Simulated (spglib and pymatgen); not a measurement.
**CrRe5B2 in Amm2**

Space group Amm2 (No. 38); a = 7.2122 Å, b = 2.9094 Å, c = 9.3324 Å, α = β = γ = 90.00°

```json
[
 {"atom": "Cr", "site": "2a", "symmetry": "mm2", "x": "0.0000", "y": "0.0000", "z": "0.4251"},
 {"atom": "Re", "site": "4c", "symmetry": ".m.", "x": "0.1821", "y": "0.0000", "z": "0.1319"},
 {"atom": "Re", "site": "4c", "symmetry": ".m.", "x": "0.3043", "y": "0.0000", "z": "0.8631"},
 {"atom": "Re", "site": "2b", "symmetry": "mm2", "x": "0.5000", "y": "0.5000", "z": "0.0728"},
 {"atom": "B", "site": "2a", "symmetry": "mm2", "x": "0.0000", "y": "0.0000", "z": "0.7552"},
 {"atom": "B", "site": "2b", "symmetry": "mm2", "x": "0.5000", "y": "0.5000", "z": "0.7568"}
]
```

List all atoms of the conventional cell.

16 atoms, in fractional coordinates:

```tsv
atom	x	y	z
Cr	0.0000	0.0000	0.4251
Cr	0.0000	0.5000	0.9251
Re	0.1821	0.0000	0.1319
Re	0.1821	0.5000	0.6319
Re	0.8179	0.0000	0.1319
Re	0.8179	0.5000	0.6319
Re	0.3043	0.0000	0.8631
Re	0.3043	0.5000	0.3631
Re	0.6957	0.0000	0.8631
Re	0.6957	0.5000	0.3631
Re	0.5000	0.0000	0.5728
Re	0.5000	0.5000	0.0728
B	0.0000	0.0000	0.7552
B	0.0000	0.5000	0.2552
B	0.5000	0.0000	0.2568
B	0.5000	0.5000	0.7568
```

Coordinates from mp-1226226 of the Materials Project (computed, not measured). (spglib and pymatgen; tolerance 0.01 Å.)
